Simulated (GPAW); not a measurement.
# Magnetic state of Fe2 on Au4 001 from several starts

Does Fe2 on Au4 001 prefer parallel or opposed moments, or none?

Program: GPAW 26.7.0. Level of theory: PBE; plane waves with GPAW's PAW setups, scalar-relativistic. Results are calculated unless marked as measured.

## 1. The starting structure

The cell holds 6 atoms: 4 Au and 2 Fe. Its edges and angles: a = 2.884 Å, b = 2.884 Å, c = 21.268 Å, α = 90.0°, β = 90.0°, γ = 90.0°. ideal sites on the substrate's mesh, layer spacings from atomic volumes, unrelaxed, 12 A of vacuum. Vacuum lies along c.

As a file:

```
Au Fe
1.0
     2.88358    0.00000    0.00000
     0.00000    2.88358    0.00000
     0.00000    0.00000   21.26754
Au Fe
4 2
Cartesian
  0.0000 0.0000 6.0000
  1.4418 1.4418 8.0397
  0.0000 0.0000 10.0793
  1.4418 1.4418 12.1190
  0.0000 0.0000 13.8484
  1.4418 1.4418 15.2675
```

## 2. Order 1, typed as ferro ++

The parallel start comes first: it fits the smallest cell, keeps the most symmetry and shows whether parallel moments form.

Contents of order1.py:

```python
import json
import numpy as np
from ase import Atoms
from ase.parallel import paropen, parprint
from gpaw import GPAW

atoms = Atoms(['Au', 'Au', 'Au', 'Au', 'Fe', 'Fe'],
    cell=[[2.883581, 0.0, 0.0],
         [0.0, 2.883581, 0.0],
         [0.0, 0.0, 21.267542]],
    scaled_positions=[[0.0, 0.0, 0.28212],
         [0.5, 0.5, 0.378026],
         [0.0, 0.0, 0.473931],
         [0.5, 0.5, 0.569837],
         [0.0, 0.0, 0.651153],
         [0.5, 0.5, 0.71788]],
    pbc=True,
    magmoms=[0.0, 0.0, 0.0, 0.0, 2.6, 2.6])
atoms.calc = GPAW(mode={'name': 'pw', 'ecut': 450},
    xc='PBE',
    kpts={'size': (18, 18, 1), 'gamma': True},
    occupations={'name': 'fermi-dirac', 'width': 0.05},
    convergence={'density': 1e-05, 'energy': 1e-05},
    maxiter=200,
    mixer={'name': 'pulay', 'beta': 0.03, 'nmaxold': 8, 'weight': 100},
    symmetry={'tolerance': 1e-4},
    txt='order1.txt')
e = atoms.get_potential_energy(force_consistent=True)
res = {'free_energy': e, 'energy_sigma0': atoms.get_potential_energy(), 'fermi_energy': atoms.calc.get_fermi_level()}
res['moments'] = atoms.get_magnetic_moments().tolist()
res['total'] = atoms.get_magnetic_moment()
parprint('site moments (muB):', np.round(res['moments'], 3))
parprint(f"total moment: {res['total']:.3f} muB")
parprint(f'free energy: {e:.6f} eV')
atoms.calc.write('order1.gpw')
with paropen('results.json', 'w') as f:
    json.dump(res, f)
```

Launch:

```console
$ OMP_NUM_THREADS=1 mpirun -n 4 gpaw python order1.py > order1.log
```

Numbers of over 12 decimals in the logs are rounded to 6 here.

The log of the run:

```text
site moments (muB): [4.000e-03 4.000e-03 2.000e-03 6.200e-02 2.648e+00 2.903e+00]
total moment: 5.827 muB
free energy: -28.467845 eV

--- order1.txt ---
Input parameters:
  mode=PW(ecut=450),
  convergence={'density': 1e-05, 'energy': 1e-05},
  kpts=MonkhorstPack(size=(18, 18, 1), gamma=True),
  maxiter=200,
  mixer=Pulay(name='pulay', nmaxold=8, beta=0.03, weight=100, sigma=0.015, g_ss=None),
  occupations=Occupations(name='fermi-dirac', width=0.05),
  symmetry=Symmetry(tolerance=0.0001),
  xc=XC(name='PBE')

Diagonalizing LCAO Hamiltonian
Converting LCAO to pw mode
   .------.
  /|      |
 * |      |
 | |      |
 | |      |
 | |      |
 | |      |
 | |      |
 | | Fe   |
 | |      |
 | |      |
 Fe|      |
 | | Au   |
 | |      |
 | |      |
 | |      |
 Au|      |
 | | Au   |
 | |      |
 | |      |
 | |      |
 Au|      |
 | |      |
 | |      |
 | |      |
 | |      |
 | .------.
 |/      /
 *------*

Atoms  # Å, Bohr magnetons
|   | symbol |        x |        y |         z |    initial magnetic moments |
|---|--------|----------|----------|-----------|-----------------------------|
| 0 |     Au | 0.000000 | 0.000000 |  5.999999 | ( 0.0000,  0.0000,  0.0000) |
| 1 |     Au | 1.441790 | 1.441790 |  8.039684 | ( 0.0000,  0.0000,  0.0000) |
| 2 |     Au | 0.000000 | 0.000000 | 10.079347 | ( 0.0000,  0.0000,  0.0000) |
| 3 |     Au | 1.441790 | 1.441790 | 12.119032 | ( 0.0000,  0.0000,  0.0000) |
| 4 |     Fe | 0.000000 | 0.000000 | 13.848424 | ( 0.0000,  0.0000,  2.6000) |
| 5 |     Fe | 1.441790 | 1.441790 | 15.267543 | ( 0.0000,  0.0000,  2.6000) |

Unit cell  # Å
| periodic |        x |        y |         z |   lengths |    angles |
|----------|----------|----------|-----------|-----------|-----------|
|      yes | 2.883581 | 0.000000 |  0.000000 |  2.883581 | 90.000000 |
|      yes | 0.000000 | 2.883581 |  0.000000 |  2.883581 | 90.000000 |
|      yes | 0.000000 | 0.000000 | 21.267542 | 21.267542 | 90.000000 |

Number of symmetries: 8

BZ-sampling:
  Number of BZ points: 324
  Number of IBZ points: 55

  Monkhorst-Pack size: [18, 18, 1]
  Monkhorst-Pack shift: [0.027778, 0.027778, 0.0]

K-points  # in reciprocal-cell coordinates
|     |                                coordinates |     weight |
|-----|--------------------------------------------|------------|
|   0 | ( -0.00000000,  -0.00000000,   0.00000000) | 0.00308642 |
|   1 | (  0.05555556,  -0.00000000,   0.00000000) | 0.01234568 |
|   2 | (  0.05555556,   0.05555556,   0.00000000) | 0.01234568 |
|   3 | (  0.11111111,  -0.00000000,   0.00000000) | 0.01234568 |
|   4 | (  0.11111111,   0.05555556,   0.00000000) | 0.02469136 |
|   5 | (  0.11111111,   0.11111111,   0.00000000) | 0.01234568 |
|   6 | (  0.16666667,  -0.00000000,   0.00000000) | 0.01234568 |
|   7 | (  0.16666667,   0.05555556,   0.00000000) | 0.02469136 |
|   8 | (  0.16666667,   0.11111111,   0.00000000) | 0.02469136 |
|   9 | (  0.16666667,   0.16666667,   0.00000000) | 0.01234568 |
| ... |                                            |            |
|  54 | (  0.50000000,   0.50000000,   0.00000000) | 0.00308642 |

Plane wave coefficients: 3871
Cutoff: 450.000000 eV

Spin-components: 2 (collinear spins)
Bands:           44
Projectors:      36
Spin-degeneracy: 1
Datatype:        complex128

Parallelization:
  kpt:    4
  domain: 1
  band:   1

Density:
  Valence electrons: 60.0
  Components: 2
  Grid points: [ 15  15 105]
  Charge: 0.0  # |e|

Potential:
  Grid points: [ 15  15 105]

species:
  Au:
    name:    Gold
    Z:       79.0
    valence: 11
    core:    68
    charge:  0.0  # [|e|]
    compensation charges:
      type: gauss
      rc: 0.42  # [Å]
      lmax: 2
    cutoffs:
      filter: 2.33  # [Å]
      core: 2.81  # [Å]
    projectors
    | kind |    occ | energy [eV] | rcut [Å] |
    |------|--------|-------------|----------|
    |   6s |  1.000 |      -5.728 |    1.323 |
    |   6p |  0.000 |      -0.775 |    1.323 |
    |   5d | 10.000 |      -6.891 |    1.323 |
    |    s |        |      21.484 |    1.323 |
    |    p |        |      26.436 |    1.323 |
    |    d |        |      20.321 |    1.323 |

    Using partial waves for Au as LCAO basis

  Fe:
    name:    Iron
    Z:       26.0
    valence: 8
    core:    18
    charge:  0.0  # [|e|]
    compensation charges:
      type: gauss
      rc: 0.33  # [Å]
      lmax: 2
    cutoffs:
      filter: 2.06  # [Å]
      core: 2.67  # [Å]
    projectors
    | kind |    occ | energy [eV] | rcut [Å] |
    |------|--------|-------------|----------|
    |   4s |  2.000 |      -5.291 |    1.164 |
    |   4p |  0.000 |      -1.326 |    1.058 |
    |   3d |  6.000 |      -7.505 |    1.058 |
    |    s |        |      21.920 |    1.164 |
    |    p |        |      25.885 |    1.058 |
    |    d |        |      19.706 |    1.058 |

    Using partial waves for Fe as LCAO basis

Reference energy: -2135631.993637  # eV

eigensolver:
  PPCG
  Converge bands: occupied
  niter=2

density mixing:
  Pulay-Mixer
  Linear mixing parameters: 0.03
  Old densities: 8
  Fourier metric: weight=100, sigma=0.015

occupation numbers:
  Fermi-Dirac:
    width: 0.0500  # eV

poisson solver:
  ecut: 3600.000000  # eV

xc functional:
  name: PBE with 2 nearest neighbor stencil

convergence criteria:
- Maximum integral of absolute [dens]ity change: 1e-05 electrons / valence electron
- Maximum [total energy] change in last 3 cyles: 1e-05 eV / valence electron
- Maximum integral of absolute [eigenst]ate change: 4e-08 eV^2 / valence electron
maximum number of iterations: 200

SCF iterations
|iter     |      energy | eigst |  dens |  magmom |
|---------|-------------|-------|-------|---------|
|iter:   1|       0s |  -48.694380 | +0.08 |       |  +5.2037|
|iter:   2|       8s |  -64.359496 | -0.06 | -0.46 |  +5.0604|
|iter:   3|      16s |  -30.779400 | -0.88 | -0.52 |  +5.0310|
|iter:   4|      23s |  -29.755985 | -2.15 | -0.99 |  +5.0561|
|iter:   5|      31s |  -29.095574 | -1.83 | -1.06 |  +5.0989|
|iter:   6|      38s |  -28.710989 | -2.28 | -1.13 |  +5.1133|
|iter:   7|      46s |  -28.393746 | -1.79 | -1.21 |  +5.1749|
|iter:   8|      54s |  -28.450626 | -2.23 | -1.38 |  +5.2642|
|iter:   9|      61s |  -28.378035 | -2.91 | -1.49 |  +5.3006|
|iter:  10|      69s |  -28.349935 | -3.24 | -1.59 |  +5.3237|
[... 23 iterations left out ...]
|iter:  34|     244s |  -28.449557c| -7.61c| -4.17 |  +5.8250|
|iter:  35|     247s |  -28.449556c| -8.11c| -4.27 |  +5.8251|
|iter:  36|     252s |  -28.449555c| -7.63c| -4.30 |  +5.8251|
|iter:  37|     256s |  -28.449555c| -7.76c| -4.41 |  +5.8253|
|iter:  38|     259s |  -28.449557c| -7.79c| -4.50 |  +5.8257|
|iter:  39|     263s |  -28.449557c| -8.07c| -4.68 |  +5.8261|
|iter:  40|     267s |  -28.449558c| -8.10c| -4.77 |  +5.8264|
|iter:  41|     270s |  -28.449558c| -8.20c| -4.82 |  +5.8265|
|iter:  42|     274s |  -28.449558c| -8.24c| -4.92 |  +5.8266|
|iter:  43|     277s |  -28.449558c| -8.88c| -5.02c|  +5.8266|

Converged in 43 steps
Energy contributions relative to reference atoms: (reference = -2135631.993637)

Energy contributions:
  Kinetic:          -2.832805
  Coulomb:           0.984617
  Zero:              0.792254
  External:          0.000000
  Xc:              -27.375338
  Entropy:          -0.036574
  Spinorbit:         0.000000
  ----------------------------
  Free energy:     -28.467845
  Extrapolated:    -28.449558

dipole moment: (-26.711939, -26.711939, 0.130459)  # |e|*Ang

Total magnetic moment: (0.000000, 0.000000, 5.826616)

Local magnetic moments
|        x |        y |        z |
|----------|----------|----------|
| 0.000000 | 0.000000 | 0.003962 |  # Au   0
| 0.000000 | 0.000000 | 0.003996 |  # Au   1
| 0.000000 | 0.000000 | 0.001800 |  # Au   2
| 0.000000 | 0.000000 | 0.062134 |  # Au   3
| 0.000000 | 0.000000 | 2.648204 |  # Fe   4
| 0.000000 | 0.000000 | 2.902976 |  # Fe   5

Fermi level: 3.129
Eigenvalues  # (at kpt = [-0.000, -0.000, 0.000])
| band index |      eig [eV] | occ [0-1] |      eig [eV] | occ [0-1] |
|------------|---------------|-----------|---------------|-----------|
|          0 |        -6.494 |     1.000 |        -6.459 |     1.000 |
|        ... |               |           |               |           |
|         24 |         0.719 |     1.000 |         1.235 |     1.000 |
|         25 |         0.756 |     1.000 |         1.364 |     1.000 |
|         26 |         1.042 |     1.000 |         3.081 |     0.725 |
|         27 |         1.079 |     1.000 |         3.099 |     0.643 |
|         28 |         1.201 |     1.000 |         3.099 |     0.643 |
|         29 |         1.201 |     1.000 |         3.464 |     0.001 |
|         30 |         1.235 |     1.000 |         3.595 |     0.000 |
|         31 |         1.853 |     1.000 |         3.719 |     0.000 |
|         32 |         1.853 |     1.000 |         4.427 |     0.000 |
|         33 |         1.907 |     1.000 |         4.433 |     0.000 |
|         34 |         2.166 |     1.000 |         4.433 |     0.000 |
|         35 |         3.765 |     0.000 |         4.839 |     0.000 |
|         36 |         5.463 |     0.000 |         6.184 |     0.000 |
|         37 |         7.452 |     0.000 |         7.608 |     0.000 |
|         38 |         8.110 |     0.000 |         8.274 |     0.000 |
|         39 |        10.154 |     0.000 |        10.312 |     0.000 |
|        ... |               |           |               |           |
|         43 |        13.711 |     0.000 |        13.853 |     0.000 |

No gap
No difference between direct/indirect transitions
```

The job ended after 4.8 min (4 MPI ranks of Arm Neoverse V1, shared host; peak memory 1.2 GiB; 19 min of CPU time).

Spin moment in the augmentation sphere by atom:

```csv
atom,spin moment in the augmentation sphere (μB)
Au1,0.00
Au2,0.00
Au3,0.00
Au4,0.06
Fe5,2.65
Fe6,2.90
```

Read from the output:

- magnetization: 5.827 μB
- final state: ferromagnetic

After 43 cycles the largest moment stands at 2.90 μB.

## 3. Start 2: antiferro +-

Reversing part of the moments tests the sign of the couplings between them.

order2.py is the script of step 2 with these lines changed:

```diff
@@ -17,3 +17,3 @@
     pbc=True,
-    magmoms=[0.0, 0.0, 0.0, 0.0, 2.6, 2.6])
+    magmoms=[0.0, 0.0, 0.0, 0.0, 2.6, -2.6])
 atoms.calc = GPAW(mode={'name': 'pw', 'ecut': 450},
@@ -26,3 +26,3 @@
     symmetry={'tolerance': 1e-4},
-    txt='order1.txt')
+    txt='order2.txt')
 e = atoms.get_potential_energy(force_consistent=True)
@@ -34,3 +34,3 @@
 parprint(f'free energy: {e:.6f} eV')
-atoms.calc.write('order1.gpw')
+atoms.calc.write('order2.gpw')
 with paropen('results.json', 'w') as f:
```

Launch:

```console
$ OMP_NUM_THREADS=1 mpirun -n 4 gpaw python order2.py > order2.log
```

The log of the run:

```text
site moments (muB): [ 2.000e-03  3.000e-03 -2.000e-03  5.900e-02  2.201e+00 -2.703e+00]
total moment: -0.590 muB
free energy: -27.867816 eV

--- order2.txt ---
Input parameters:
  mode=PW(ecut=450),
  convergence={'density': 1e-05, 'energy': 1e-05},
  kpts=MonkhorstPack(size=(18, 18, 1), gamma=True),
  maxiter=200,
  mixer=Pulay(name='pulay', nmaxold=8, beta=0.03, weight=100, sigma=0.015, g_ss=None),
  occupations=Occupations(name='fermi-dirac', width=0.05),
  symmetry=Symmetry(tolerance=0.0001),
  xc=XC(name='PBE')

Diagonalizing LCAO Hamiltonian
Converting LCAO to pw mode
   .------.
  /|      |
 * |      |
 | |      |
 | |      |
 | |      |
 | |      |
 | |      |
 | | Fe   |
 | |      |
 | |      |
 Fe|      |
 | | Au   |
 | |      |
 | |      |
 | |      |
 Au|      |
 | | Au   |
 | |      |
 | |      |
 | |      |
 Au|      |
 | |      |
 | |      |
 | |      |
 | |      |
 | .------.
 |/      /
 *------*

Atoms  # Å, Bohr magnetons
|   | symbol |        x |        y |         z |    initial magnetic moments |
|---|--------|----------|----------|-----------|-----------------------------|
| 0 |     Au | 0.000000 | 0.000000 |  5.999999 | ( 0.0000,  0.0000,  0.0000) |
| 1 |     Au | 1.441790 | 1.441790 |  8.039684 | ( 0.0000,  0.0000,  0.0000) |
| 2 |     Au | 0.000000 | 0.000000 | 10.079347 | ( 0.0000,  0.0000,  0.0000) |
| 3 |     Au | 1.441790 | 1.441790 | 12.119032 | ( 0.0000,  0.0000,  0.0000) |
| 4 |     Fe | 0.000000 | 0.000000 | 13.848424 | ( 0.0000,  0.0000,  2.6000) |
| 5 |     Fe | 1.441790 | 1.441790 | 15.267543 | ( 0.0000,  0.0000, -2.6000) |

Unit cell  # Å
| periodic |        x |        y |         z |   lengths |    angles |
|----------|----------|----------|-----------|-----------|-----------|
|      yes | 2.883581 | 0.000000 |  0.000000 |  2.883581 | 90.000000 |
|      yes | 0.000000 | 2.883581 |  0.000000 |  2.883581 | 90.000000 |
|      yes | 0.000000 | 0.000000 | 21.267542 | 21.267542 | 90.000000 |

Number of symmetries: 8

BZ-sampling:
  Number of BZ points: 324
  Number of IBZ points: 55

  Monkhorst-Pack size: [18, 18, 1]
  Monkhorst-Pack shift: [0.027778, 0.027778, 0.0]

Plane wave coefficients: 3871
Cutoff: 450.000000 eV

Spin-components: 2 (collinear spins)
Bands:           40
Projectors:      36
Spin-degeneracy: 1
Datatype:        complex128

Parallelization:
  kpt:    4
  domain: 1
  band:   1

Density:
  Valence electrons: 60.0
  Components: 2
  Grid points: [ 15  15 105]
  Charge: 0.0  # |e|

Potential:
  Grid points: [ 15  15 105]

[... setups left out ...]
Reference energy: -2135631.993637  # eV

eigensolver:
  PPCG
  Converge bands: occupied
  niter=2

density mixing:
  Pulay-Mixer
  Linear mixing parameters: 0.03
  Old densities: 8
  Fourier metric: weight=100, sigma=0.015

occupation numbers:
  Fermi-Dirac:
    width: 0.0500  # eV

poisson solver:
  ecut: 3600.000000  # eV

xc functional:
  name: PBE with 2 nearest neighbor stencil

convergence criteria:
- Maximum integral of absolute [dens]ity change: 1e-05 electrons / valence electron
- Maximum [total energy] change in last 3 cyles: 1e-05 eV / valence electron
- Maximum integral of absolute [eigenst]ate change: 4e-08 eV^2 / valence electron
maximum number of iterations: 200

SCF iterations
|iter     |      energy | eigst |  dens |  magmom |
|---------|-------------|-------|-------|---------|
|iter:   1|       0s |  -48.813017 | +0.08 |       |  -0.0000|
|iter:   2|       7s |  -62.586423 | +0.31 | -0.47 |  +0.0018|
|iter:   3|      13s |  -31.252129 | -0.43 | -0.58 |  +0.0290|
|iter:   4|      20s |  -29.438784 | -1.52 | -0.97 |  +0.0210|
|iter:   5|      27s |  -28.815023 | -1.72 | -1.09 |  -0.0136|
|iter:   6|      34s |  -28.334059 | -2.12 | -1.13 |  -0.0374|
|iter:   7|      41s |  -27.921362 | -1.82 | -1.26 |  -0.0837|
|iter:   8|      48s |  -27.882334 | -2.23 | -1.46 |  -0.1085|
|iter:   9|      55s |  -27.889725 | -3.13 | -1.58 |  -0.1256|
|iter:  10|      62s |  -27.800154 | -2.71 | -1.62 |  -0.1515|
[... 50 iterations left out ...]
|iter:  61|     403s |  -27.837102c| -6.65 | -4.24 |  -0.5911|
|iter:  62|     410s |  -27.837116c| -7.37 | -4.44 |  -0.5937|
|iter:  63|     417s |  -27.837123c| -7.86c| -4.49 |  -0.5951|
|iter:  64|     424s |  -27.837106c| -7.36 | -4.49 |  -0.5928|
|iter:  65|     430s |  -27.837093c| -7.57c| -4.61 |  -0.5910|
|iter:  66|     434s |  -27.837092c| -8.29c| -4.77 |  -0.5907|
|iter:  67|     437s |  -27.837096c| -7.88c| -4.80 |  -0.5912|
|iter:  68|     440s |  -27.837095c| -8.49c| -4.81 |  -0.5911|
|iter:  69|     443s |  -27.837088c| -7.62c| -4.83 |  -0.5905|
|iter:  70|     446s |  -27.837086c| -8.17c| -5.00c|  -0.5904|

Converged in 70 steps
Energy contributions relative to reference atoms: (reference = -2135631.993637)

Energy contributions:
  Kinetic:          -9.294733
  Coulomb:           6.249066
  Zero:              0.803027
  External:          0.000000
  Xc:              -25.563717
  Entropy:          -0.061459
  Spinorbit:         0.000000
  ----------------------------
  Free energy:     -27.867816
  Extrapolated:    -27.837086

dipole moment: (-26.730917, -26.730917, 0.098714)  # |e|*Ang

Total magnetic moment: (0.000000, 0.000000, -0.590398)

Local magnetic moments
|        x |        y |         z |
|----------|----------|-----------|
| 0.000000 | 0.000000 |  0.002295 |  # Au   0
| 0.000000 | 0.000000 |  0.003460 |  # Au   1
| 0.000000 | 0.000000 | -0.001942 |  # Au   2
| 0.000000 | 0.000000 |  0.058684 |  # Au   3
| 0.000000 | 0.000000 |  2.200687 |  # Fe   4
| 0.000000 | 0.000000 | -2.702726 |  # Fe   5

Fermi level: 3.032
Eigenvalues  # (at kpt = [-0.000, -0.000, 0.000])
| band index |      eig [eV] | occ [0-1] |      eig [eV] | occ [0-1] |
|------------|---------------|-----------|---------------|-----------|
|          0 |        -6.516 |     1.000 |        -6.500 |     1.000 |
|        ... |               |           |               |           |
|         23 |         1.026 |     1.000 |         0.808 |     1.000 |
|         24 |         1.026 |     1.000 |         0.808 |     1.000 |
|         25 |         1.140 |     1.000 |         1.137 |     1.000 |
|         26 |         1.340 |     1.000 |         1.144 |     1.000 |
|         27 |         1.340 |     1.000 |         1.144 |     1.000 |
|         28 |         1.380 |     1.000 |         1.149 |     1.000 |
|         29 |         2.016 |     1.000 |         1.439 |     1.000 |
|         30 |         2.589 |     1.000 |         2.260 |     1.000 |
|         31 |         3.382 |     0.001 |         3.033 |     0.497 |
|         32 |         3.569 |     0.000 |         3.533 |     0.000 |
|         33 |         3.569 |     0.000 |         3.533 |     0.000 |
|         34 |         3.797 |     0.000 |         4.041 |     0.000 |
|         35 |         4.180 |     0.000 |         4.074 |     0.000 |
|         36 |         5.974 |     0.000 |         5.552 |     0.000 |
|         37 |         7.595 |     0.000 |         7.548 |     0.000 |
|         38 |         8.231 |     0.000 |         8.181 |     0.000 |
|         39 |        10.289 |     0.000 |        10.224 |     0.000 |

No gap
No difference between direct/indirect transitions
```

Wall time 7.7 min (4 MPI ranks); peak memory 1.1 GiB; 31 min of CPU time.

Spin moment in the augmentation sphere by atom:

```csv
atom,spin moment in the augmentation sphere (μB)
Au1,0.00
Au2,0.00
Au3,0.00
Au4,0.06
Fe5,2.20
Fe6,-2.70
```

Numbers from this step:

```yaml
magnetization: -0.5904 μB
final_state: ferrimagnetic
```

It lies 300 meV a seeded atom over the first start, and its largest moment is 2.70 μB against 2.90 μB.

## 4. The states side by side

These are free energies at a smearing of 0.05 eV, so its entropy term is in the differences. They are divided by the number of seeded atoms, so that cells of unlike size compare.

Orders:

```csv
start,final state,typed order kept,energy over the lowest (meV a seeded atom),largest site moment (μB),net moment (μB a primitive cell),mesh matched,CPU time (s)
ferro ++,ferromagnetic,yes,0,2.903,5.827,yes,1159
antiferro +-,ferrimagnetic,yes,300,2.703,0.5904,yes,1836
```

## 5. Summary of results

```json
{"lowest state found": "ferromagnetic (typed ferro ++)", "largest site moment": "2.90 μB", "next state": "ferrimagnetic, 300 meV a seeded atom higher"}
```

The lowest state found is ferromagnetic, reached from the start ferro ++, with moments up to 2.90 μB. The next state costs 300 meV a seeded atom. This is the lowest of 2 finished starts, no proof of the ground state.

[Logs and program files are shortened in this print: banners, set-up blocks, solver, clock and traceback lines can be left out without a mark of their own.]

[Logs are printed without paths, hosts, clocks, repeated set-up lines and the standing remarks that a program may print on its own settings, such as how far it seeks lower states.]

[Hosts, paths, dates, database ids (printed as entryN), source tags and the programs' standing remarks are cut or masked in the printed files.]

[Where a cell is said to come from a database of computed structures, the database is the Materials Project.]
